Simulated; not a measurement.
# O on Al(100): change of the work function, part 2 of 4

Wanted: Δφ(θ) for O/Al(100), starting from the hollow site.

Plane-wave DFT, PBE, built-in PAW.

So far, work function, upper face (eV): step 2 (the clean slab) 4.29.

## Step 3: The covered slab, k-mesh 4×4×1, coverage 0.111 ML

System of this step: Al36O (O/Al(100)). The cell holds 37 atoms: 36 Al and 1 O. Its edges and angles: a = 8.591 Å, b = 8.591 Å, c = 24.686 Å, α = 90.0°, β = 90.0°, γ = 90.0°. Vacuum lies along c.

The clean slab as it ended is repeated in the plane and the adsorbate is set on one face; the cell's size fixes the coverage, and the k-mesh shrinks with it to keep the sampling density about even. Adsorbate and upper layers relax, since the dipole depends on the height.

The input, input.yaml:

```yaml
crystal:
  lattice:
    - [8.5913473914, 0.0, 0.0]
    - [0.0, 8.5913473914, 0.0]
    - [0.0, 0.0, 24.6858901531]
  atoms:
    - { symbol: Al, position: [0.1666666667, 0.1666666667, 0.364580736] }
    - { symbol: Al, position: [0.0, 0.0, 0.4466114015] }
    - { symbol: Al, position: [0.1666666667, 0.1666666667, 0.5280073845] }
    - { symbol: Al, position: [0.0, 0.0, 0.6111138816] }
    - { symbol: Al, position: [0.1666666667, 0.5, 0.364580736] }
    - { symbol: Al, position: [0.0, 0.3333333333, 0.4466114015] }
    - { symbol: Al, position: [0.1666666667, 0.5, 0.5280073845] }
    - { symbol: Al, position: [0.0, 0.3333333333, 0.6111138816] }
    - { symbol: Al, position: [0.1666666667, 0.8333333333, 0.364580736] }
    - { symbol: Al, position: [0.0, 0.6666666667, 0.4466114015] }
    - { symbol: Al, position: [0.1666666667, 0.8333333333, 0.5280073845] }
    - { symbol: Al, position: [0.0, 0.6666666667, 0.6111138816] }
    - { symbol: Al, position: [0.5, 0.1666666667, 0.364580736] }
    - { symbol: Al, position: [0.3333333333, 0.0, 0.4466114015] }
    - { symbol: Al, position: [0.5, 0.1666666667, 0.5280073845] }
    - { symbol: Al, position: [0.3333333333, 0.0, 0.6111138816] }
    - { symbol: Al, position: [0.5, 0.5, 0.364580736] }
    - { symbol: Al, position: [0.3333333333, 0.3333333333, 0.4466114015] }
    - { symbol: Al, position: [0.5, 0.5, 0.5280073845] }
    - { symbol: Al, position: [0.3333333333, 0.3333333333, 0.6111138816] }
    - { symbol: Al, position: [0.5, 0.8333333333, 0.364580736] }
    - { symbol: Al, position: [0.3333333333, 0.6666666667, 0.4466114015] }
    - { symbol: Al, position: [0.5, 0.8333333333, 0.5280073845] }
    - { symbol: Al, position: [0.3333333333, 0.6666666667, 0.6111138816] }
    - { symbol: Al, position: [0.8333333333, 0.1666666667, 0.364580736] }
    - { symbol: Al, position: [0.6666666667, 0.0, 0.4466114015] }
    - { symbol: Al, position: [0.8333333333, 0.1666666667, 0.5280073845] }
    - { symbol: Al, position: [0.6666666667, 0.0, 0.6111138816] }
    - { symbol: Al, position: [0.8333333333, 0.5, 0.364580736] }
    - { symbol: Al, position: [0.6666666667, 0.3333333333, 0.4466114015] }
    - { symbol: Al, position: [0.8333333333, 0.5, 0.5280073845] }
    - { symbol: Al, position: [0.6666666667, 0.3333333333, 0.6111138816] }
    - { symbol: Al, position: [0.8333333333, 0.8333333333, 0.364580736] }
    - { symbol: Al, position: [0.6666666667, 0.6666666667, 0.4466114015] }
    - { symbol: Al, position: [0.8333333333, 0.8333333333, 0.5280073845] }
    - { symbol: Al, position: [0.6666666667, 0.6666666667, 0.6111138816] }
    - { symbol: O, position: [0.1666666667, 0.1666666667, 0.635419264] }
kpoints:
  mp_grid: { grid: [4, 4, 1] }
hamiltonian:
  xc: pbe
scf:
  occupations: { method: fermi_dirac, width: 0.1 }
  convergence: { dr2_threshold: 1.0e-08 }
efield:
  axis: 3
  dipole_correction: true
  ramp_position: 0.97
  ramp_width: 0.06
relax:
  f_tol: 0.02
  max_steps: 60
  constraints:
    - { sites: [0, 1, 4, 5, 8, 9, 12, 13, 16, 17, 20, 21, 24, 25, 28, 29, 32, 33] }
output:
  write_potential: true
  write_density: true
  volumetric_format: npy
```

Started as:

```sh
dft run input.yaml --threads 2 --pin off --max-ram 4096MiB --backend cpu --events-out ev --progress --plain --runs-dir out
```

Numbers of over 12 decimals in the logs are rounded to 6 here.

The program printed:

```text
[...]
Crystal: 37 atoms, lattice volume = 1822.096 Å³
Basis set: ecut = 420 eV, 35723 PW (Γ), exchange–correlation on 120×120×360 points (8 copies of the dense FFT grid, shifted against one another)
Bands: 94, of which v1, the nominal top of the filled ones, is band 57 counted from 1 (56 counted from 0)
Symmetry: 8 space group operations
[...]
k-points: 6 of 16
[...]
SCF iter   1: F=—  HF=-19909.393983 eV  |F-HF|=—  |Δ(HF+E_count)|=         —  Δρ=1.97e-3  dr2=7.49e-1  ethr=1.77e-3  p=-0.040 e·Å  D=-4.01e-3 V/Å  ΔV_dip=0.10 eV  dr2_dipole=4.79e-2  V_vac-E_F(+/−)=4.32/4.22 eV  ⟨swp⟩=11.0  Hψ=3552  notcnv=0  defer=8
[...]
SCF iter   8: F=-19909.333757 eV  HF=-19909.333757 eV  |F-HF|=4.24e-9  |Δ(HF+E_count)|=   3.77e-8  Δρ=1.49e-7  dr2=9.80e-10  ethr=8.77e-12  p=0.027 e·Å  D=2.67e-3 V/Å  ΔV_dip=-0.07 eV  dr2_dipole=4.52e-11  V_vac-E_F(+/−)=4.27/4.33 eV  ⟨swp⟩=10.5  Hψ=3686  notcnv=0
SCF 1 converged in 8 iterations: F = -19909.333757 eV  dr2 = 9.80e-10
[...]
relax step   1: F+E_penalty+E_count = -19909.33375696 eV  Δ(F+E_penalty+E_count) = +0.000e0 eV  max|allowed force component| = 3.844e-1 eV/Å  Δτ_max = 0.0000 Å  (8 SCF iters, accepted)
[...]
SCF iter   7: F=-19909.422462 eV  HF=-19909.422462 eV  |F-HF|=2.49e-8  |Δ(HF+E_count)|=   1.55e-7  Δρ=3.55e-7  dr2=4.87e-9  ethr=8.77e-12  p=0.022 e·Å  D=2.19e-3 V/Å  ΔV_dip=-0.05 eV  dr2_dipole=1.59e-10  V_vac-E_F(+/−)=4.27/4.33 eV  ⟨swp⟩=10.8  Hψ=3814  notcnv=0
SCF 2 converged in 7 iterations: F = -19909.422462 eV  dr2 = 4.87e-9
[...]
relax step   2: F+E_penalty+E_count = -19909.42246155 eV  Δ(F+E_penalty+E_count) = -8.870e-2 eV  max|allowed force component| = 1.726e-1 eV/Å  Δτ_max = 0.0905 Å  (7 SCF iters, accepted)
SCF iter   1: F=—  HF=-19909.460246 eV  |F-HF|=—  |Δ(HF+E_count)|=         —  Δρ=1.84e-3  dr2=5.37e-2  ethr=7.04e-4  p=0.022 e·Å  D=2.19e-3 V/Å  ΔV_dip=-0.05 eV  dr2_dipole=5.64e-7  V_vac-E_F(+/−)=4.27/4.32 eV  ⟨swp⟩=4.2  Hψ=1418  notcnv=0  defer=20
[...]
SCF iter   7: F=-19909.448181 eV  HF=-19909.448181 eV  |F-HF|=2.12e-8  |Δ(HF+E_count)|=   1.39e-7  Δρ=4.41e-7  dr2=5.33e-9  ethr=8.77e-12  p=0.013 e·Å  D=1.26e-3 V/Å  ΔV_dip=-0.03 eV  dr2_dipole=5.22e-11  V_vac-E_F(+/−)=4.29/4.32 eV  ⟨swp⟩=11.0  Hψ=3937  notcnv=0
SCF 3 converged in 7 iterations: F = -19909.448181 eV  dr2 = 5.33e-9
relax step   3: F+E_penalty+E_count = -19909.44818103 eV  Δ(F+E_penalty+E_count) = -2.572e-2 eV  max|allowed force component| = 8.813e-2 eV/Å  Δτ_max = 0.1131 Å  (7 SCF iters, accepted)
[...]
relax step   4: F+E_penalty+E_count = -19909.45117895 eV  Δ(F+E_penalty+E_count) = -2.998e-3 eV  max|allowed force component| = 2.918e-2 eV/Å  Δτ_max = 0.0401 Å  (7 SCF iters, accepted)
SCF iter   1: F=—  HF=-19909.449980 eV  |F-HF|=—  |Δ(HF+E_count)|=         —  Δρ=1.02e-4  dr2=1.87e-4  ethr=1.17e-6  p=0.016 e·Å  D=1.56e-3 V/Å  ΔV_dip=-0.04 eV  dr2_dipole=2.23e-7  V_vac-E_F(+/−)=4.28/4.32 eV  ⟨swp⟩=2.2  Hψ=1057  notcnv=0  defer=20
[...]
SCF iter   5: F=-19909.451313 eV  HF=-19909.451313 eV  |F-HF|=2.63e-8  |Δ(HF+E_count)|=   1.12e-7  Δρ=4.55e-7  dr2=4.38e-9  ethr=8.77e-12  p=0.015 e·Å  D=1.47e-3 V/Å  ΔV_dip=-0.04 eV  dr2_dipole=1.53e-10  V_vac-E_F(+/−)=4.29/4.32 eV  ⟨swp⟩=10.0  Hψ=3695  notcnv=0
SCF 5 converged in 5 iterations: F = -19909.451313 eV  dr2 = 4.38e-9
relax step   5: F+E_penalty+E_count = -19909.45131329 eV  Δ(F+E_penalty+E_count) = -1.343e-4 eV  max|allowed force component| = 1.520e-3 eV/Å  Δτ_max = 0.0062 Å  (5 SCF iters, accepted)
NSCF: frozen V_eff on 6 k-points
the band table was solved once a step of the walk had ended and its energy, with any forces and stress, was formed, with the checks that follow a solve (3774 applications of the Hamiltonian). They found nothing against the state; the energy, forces and stress were not computed again (output.eigenvalues in the input reference)
SCF converged after 5 iterations
Free energy (F): -19909.451313 eV
[...]
Internal energy: -19908.971578 eV  (E = F + TS)
E sigma→0 (E₀):  -19909.211445 eV
Entropy (-TS):   -0.479736 eV (-12.966 meV/atom)
Fermi energy:    -0.211104 eV
Dipole field:    D = 0.001473 V/Å  (p = 0.014836 e·Å, saw-weighted, corrected)
Work function:   Φ+ = 4.2869 eV   Φ− = 4.3232 eV
[...]
--- Forces (eV/Å), atoms counted from 1 ---
  atom   1  Al    -0.00000000     0.00000000    -0.12140534
  atom   2  Al    -0.08262690    -0.08262690    -0.03257042
  atom   3  Al    -0.00000000     0.00000000     0.00096260
  atom   4  Al     0.00151995     0.00151995    -0.00073620
  atom   5  Al     0.00000000    -0.00364439    -0.04528600
  atom   6  Al    -0.08262690     0.08262690    -0.03257042
  atom   7  Al     0.00000000     0.00000896    -0.00007536
  atom   8  Al     0.00151995    -0.00151995    -0.00073620
  atom   9  Al     0.00000000     0.00364439    -0.04528600
  atom  10  Al     0.07964815     0.00000000     0.08708456
  atom  11  Al     0.00000000    -0.00000896    -0.00007536
  atom  12  Al     0.00023636     0.00000000    -0.00004674
  atom  13  Al    -0.00364439     0.00000000    -0.04528600
  atom  14  Al     0.08262690    -0.08262690    -0.03257042
  atom  15  Al     0.00000896     0.00000000    -0.00007536
  atom  16  Al    -0.00151995     0.00151995    -0.00073620
  atom  17  Al    -0.05563966    -0.05563966    -0.00780508
  atom  18  Al     0.08262690     0.08262690    -0.03257042
  atom  19  Al    -0.00023880    -0.00023880    -0.00001800
  atom  20  Al    -0.00151995    -0.00151995    -0.00073620
  atom  21  Al    -0.05563966     0.05563966    -0.00780508
  atom  22  Al    -0.07964815     0.00000000     0.08708456
  atom  23  Al    -0.00023880     0.00023880    -0.00001800
  atom  24  Al    -0.00023636     0.00000000    -0.00004674
  atom  25  Al     0.00364439     0.00000000    -0.04528600
  atom  26  Al     0.00000000     0.07964815     0.08708456
  atom  27  Al    -0.00000896     0.00000000    -0.00007536
  atom  28  Al     0.00000000     0.00023636    -0.00004674
  atom  29  Al     0.05563966    -0.05563966    -0.00780508
  atom  30  Al     0.00000000    -0.07964815     0.08708456
  atom  31  Al     0.00023880    -0.00023880    -0.00001800
  atom  32  Al     0.00000000    -0.00023636    -0.00004674
  atom  33  Al     0.05563966     0.05563966    -0.00780508
  atom  34  Al     0.00000000     0.00000000     0.11691483
  atom  35  Al     0.00023880     0.00023880    -0.00001800
  atom  36  Al     0.00000000     0.00000000     0.00056264
  atom  37  O     -0.00000000     0.00000000     0.00078480
  max |Σ_I F_I| component: 6.56e-6 eV/Å
--- Band table (eV; the first three rows and the last of 6) ---
  k-point 0: bands = [... 53 lower, -0.4795, -0.3818, -0.3818, -0.3807, -0.2778, -0.2733, -0.2078, -0.2078, ... 33 higher]
  k-point 1: bands = [... 53 lower, -0.8876, -0.5693, -0.5179, -0.0950, -0.0540, 0.1245, 0.1974, 0.2799, ... 33 higher]
  k-point 2: bands = [... 53 lower, -0.7704, -0.7022, -0.6469, -0.0564, 0.0417, 0.1800, 0.2708, 0.3085, ... 33 higher]
  k-point 5: bands = [... 53 lower, -0.8881, 0.0890, 0.2110, 0.2325, 0.2921, 0.3056, 0.3056, 0.3142, ... 33 higher]
--- Relaxed structure (5 steps of the walk, 5 accepted, 0 SCFs on fresh bases) ---
  F+E_penalty+E_count = -19909.45131329 eV   max|allowed force component| = 1.520e-3 eV/Å
  atoms:
    - { symbol: Al, position: [0.166667, 0.166667, 0.364580736] }
    - { symbol: Al, position: [1.6666659794015235e-11, 1.6666659794015235e-11, 0.4466114015] }
    - { symbol: Al, position: [0.166667, 0.166667, 0.523968] }
    - { symbol: Al, position: [0.00577333, 0.00577333, 0.612472] }
    - { symbol: Al, position: [0.166667, 0.500000, 0.364580736] }
    - { symbol: Al, position: [1.6666659794015235e-11, 0.333333, 0.4466114015] }
    - { symbol: Al, position: [0.166667, 0.497321, 0.530549] }
    - { symbol: Al, position: [0.00577333, 0.327560, 0.612472] }
    - { symbol: Al, position: [0.166667, 0.833333, 0.364580736] }
    - { symbol: Al, position: [1.6666659794015235e-11, 0.666667, 0.4466114015] }
    - { symbol: Al, position: [0.166667, 0.836013, 0.530549] }
    - { symbol: Al, position: [-9.378549044100554e-5, 0.666667, 0.612281] }
    - { symbol: Al, position: [0.500000, 0.166667, 0.364580736] }
    - { symbol: Al, position: [0.333333, 1.6666659794015235e-11, 0.4466114015] }
    - { symbol: Al, position: [0.497321, 0.166667, 0.530549] }
    - { symbol: Al, position: [0.327560, 0.00577333, 0.612472] }
    - { symbol: Al, position: [0.500000, 0.500000, 0.364580736] }
    - { symbol: Al, position: [0.333333, 0.333333, 0.4466114015] }
    - { symbol: Al, position: [0.500094, 0.500094, 0.527889] }
    - { symbol: Al, position: [0.327560, 0.327560, 0.612472] }
    - { symbol: Al, position: [0.500000, 0.833333, 0.364580736] }
    - { symbol: Al, position: [0.333333, 0.666667, 0.4466114015] }
    - { symbol: Al, position: [0.500094, 0.833239, 0.527889] }
    - { symbol: Al, position: [0.333427, 0.666667, 0.612281] }
    - { symbol: Al, position: [0.833333, 0.166667, 0.364580736] }
    - { symbol: Al, position: [0.666667, 1.6666659794015235e-11, 0.4466114015] }
    - { symbol: Al, position: [0.836013, 0.166667, 0.530549] }
    - { symbol: Al, position: [0.666667, -9.37854904410054e-5, 0.612281] }
    - { symbol: Al, position: [0.833333, 0.500000, 0.364580736] }
    - { symbol: Al, position: [0.666667, 0.333333, 0.4466114015] }
    - { symbol: Al, position: [0.833239, 0.500094, 0.527889] }
    - { symbol: Al, position: [0.666667, 0.333427, 0.612281] }
    - { symbol: Al, position: [0.833333, 0.833333, 0.364580736] }
    - { symbol: Al, position: [0.666667, 0.666667, 0.4466114015] }
    - { symbol: Al, position: [0.833239, 0.833239, 0.527889] }
    - { symbol: Al, position: [0.666667, 0.666667, 0.610887] }
    - { symbol: O, position: [0.166667, 0.166667, 0.642292] }
```

Elapsed: 4 min, on 2 threads of Arm Neoverse V1, shared host; peak memory 2.3 GiB.

Step by step:

```csv
step,energy less that of the first step (eV),largest force component (eV/Å)
1,0.0000,0.3844
2,-0.0887,0.1726
3,-0.1144,0.0881
4,-0.1174,0.0292
5,-0.1176,0.0015
```

The run keeps the 8 symmetry operations that it works with, so distortions that break them were not tested.

The atoms that moved most (Å):

```csv
atom,dx,dy,dz,length
O37,0.000,0.000,0.170,0.170
Al3,0.000,0.000,-0.100,0.100
Al20,-0.050,-0.050,0.034,0.078
Al16,-0.050,0.050,0.034,0.078
Al8,0.050,-0.050,0.034,0.078
Al4,0.050,0.050,0.034,0.078
Al7,0.000,-0.023,0.063,0.067
Al11,0.000,0.023,0.063,0.067
```

The relaxed structure:

```
Al O
1.0
     8.59135    0.00000    0.00000
     0.00000    8.59135    0.00000
     0.00000    0.00000   24.68589
Al O
36 1
Direct
  0.16667 0.16667 0.36458
  0.00000 0.00000 0.44661
  0.16667 0.16667 0.52397
  0.00577 0.00577 0.61247
  0.16667 0.50000 0.36458
  0.00000 0.33333 0.44661
  0.16667 0.49732 0.53055
  0.00577 0.32756 0.61247
  0.16667 0.83333 0.36458
  0.00000 0.66667 0.44661
  0.16667 0.83601 0.53055
  0.99991 0.66667 0.61228
  0.50000 0.16667 0.36458
  0.33333 0.00000 0.44661
  0.49732 0.16667 0.53055
  0.32756 0.00577 0.61247
  0.50000 0.50000 0.36458
  0.33333 0.33333 0.44661
  0.50009 0.50009 0.52789
  0.32756 0.32756 0.61247
  0.50000 0.83333 0.36458
  0.33333 0.66667 0.44661
  0.50009 0.83324 0.52789
  0.33343 0.66667 0.61228
  0.83333 0.16667 0.36458
  0.66667 0.00000 0.44661
  0.83601 0.16667 0.53055
  0.66667 0.99991 0.61228
  0.83333 0.50000 0.36458
  0.66667 0.33333 0.44661
  0.83324 0.50009 0.52789
  0.66667 0.33343 0.61228
  0.83333 0.83333 0.36458
  0.66667 0.66667 0.44661
  0.83324 0.83324 0.52789
  0.66667 0.66667 0.61089
  0.16667 0.16667 0.64229
```

This step gave:

| Item | Value |
| --- | --- |
| energy at zero smearing | -19909.2114 eV |
| work function, upper face | 4.287 eV |
| work function, lower face | 4.323 eV |
| dipole along the normal | 0.01484 e·Å |
| step between the vacuum levels | -0.03637 eV |

Running mean over 2.025 Å of the planar mean; the ramp of the sawtooth is left out. Table of electron's electrostatic potential energy less the Fermi level by z:

```csv
z (Å),electron's electrostatic potential energy less the Fermi level (eV)
3.5,4.32
4.0,4.32
4.5,4.32
5.0,4.32
5.5,4.30
6.0,4.26
6.5,4.09
7.0,3.53
7.5,1.90
8.0,-0.492
8.5,-2.80
9.0,-4.14
9.5,-4.47
10.0,-4.53
10.5,-4.55
11.0,-4.55
11.5,-4.54
12.0,-4.53
12.5,-4.52
13.0,-4.49
13.5,-4.42
14.0,-4.40
14.5,-4.47
15.0,-4.56
15.5,-3.71
16.0,-1.53
16.5,0.964
17.0,3.08
17.5,3.95
18.0,4.20
18.5,4.26
19.0,4.28
19.5,4.29
20.0,4.29
20.5,4.29
21.0,4.29
21.5,4.29
```

The relaxation took 5 steps and lowered the energy by 0.12 eV; the largest force on the free atoms ends at 0.0015 eV/Å.

The covered face has 4.29 eV, -0.01 eV against the clean one; the bare back face has moved by +0.02 eV, a measure of how thin the slab is.

(Continued in part 3 of 4.)

[Logs are printed without paths, hosts, clocks, repeated set-up lines and the standing remarks that a program may print on its own settings, such as how far it seeks lower states.]

[Hosts, paths, dates, database ids (printed as entryN), source tags and the programs' standing remarks are cut or masked in the printed files.]

[Maps of the electrostatic potential energy from the program leave out the sawtooth potential of an applied field or a dipole correction, so their vacuum need not be flat; planar profiles and work functions include it.]
